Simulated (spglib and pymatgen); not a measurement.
Sr2DyTaO6 in P2₁/c

Space group P2₁/c (No. 14); a = 5.858 Å, b = 5.933 Å, c = 10.160 Å, α = γ = 90.00°, β = 124.93°

| atom | site | symmetry | x | y | z |
|---|---|---|---|---|---|
| Sr | 4e | 1 | 0.2432 | 0.4644 | 0.2510 |
| Dy | 2d | -1 | 0.5000 | 0.0000 | 0.5000 |
| Ta | 2a | -1 | 0.0000 | 0.0000 | 0.0000 |
| O | 4e | 1 | 0.3152 | 0.0244 | 0.2346 |
| O | 4e | 1 | 0.1487 | 0.2251 | 0.4542 |
| O | 4e | 1 | 0.7666 | 0.1971 | 0.0409 |

Q: Generate every atomic position in the conventional cell.

A: 20 atoms, in fractional coordinates:

```json
[
 {"atom": "Sr", "x": "0.2432", "y": "0.0356", "z": "0.7510"},
 {"atom": "Sr", "x": "0.2432", "y": "0.4644", "z": "0.2510"},
 {"atom": "Sr", "x": "0.7568", "y": "0.5356", "z": "0.7490"},
 {"atom": "Sr", "x": "0.7568", "y": "0.9644", "z": "0.2490"},
 {"atom": "Dy", "x": "0.5000", "y": "0.0000", "z": "0.5000"},
 {"atom": "Dy", "x": "0.5000", "y": "0.5000", "z": "0.0000"},
 {"atom": "Ta", "x": "0.0000", "y": "0.0000", "z": "0.0000"},
 {"atom": "Ta", "x": "0.0000", "y": "0.5000", "z": "0.5000"},
 {"atom": "O", "x": "0.3152", "y": "0.0244", "z": "0.2346"},
 {"atom": "O", "x": "0.3152", "y": "0.4756", "z": "0.7346"},
 {"atom": "O", "x": "0.6848", "y": "0.5244", "z": "0.2654"},
 {"atom": "O", "x": "0.6848", "y": "0.9756", "z": "0.7654"},
 {"atom": "O", "x": "0.1487", "y": "0.2251", "z": "0.4542"},
 {"atom": "O", "x": "0.1487", "y": "0.2749", "z": "0.9542"},
 {"atom": "O", "x": "0.8513", "y": "0.7251", "z": "0.0458"},
 {"atom": "O", "x": "0.8513", "y": "0.7749", "z": "0.5458"},
 {"atom": "O", "x": "0.2334", "y": "0.6971", "z": "0.4591"},
 {"atom": "O", "x": "0.2334", "y": "0.8029", "z": "0.9591"},
 {"atom": "O", "x": "0.7666", "y": "0.1971", "z": "0.0409"},
 {"atom": "O", "x": "0.7666", "y": "0.3029", "z": "0.5409"}
]
```

Coordinates from mp-1208889 of the Materials Project (computed, not measured). (spglib and pymatgen; tolerance 0.01 Å.)
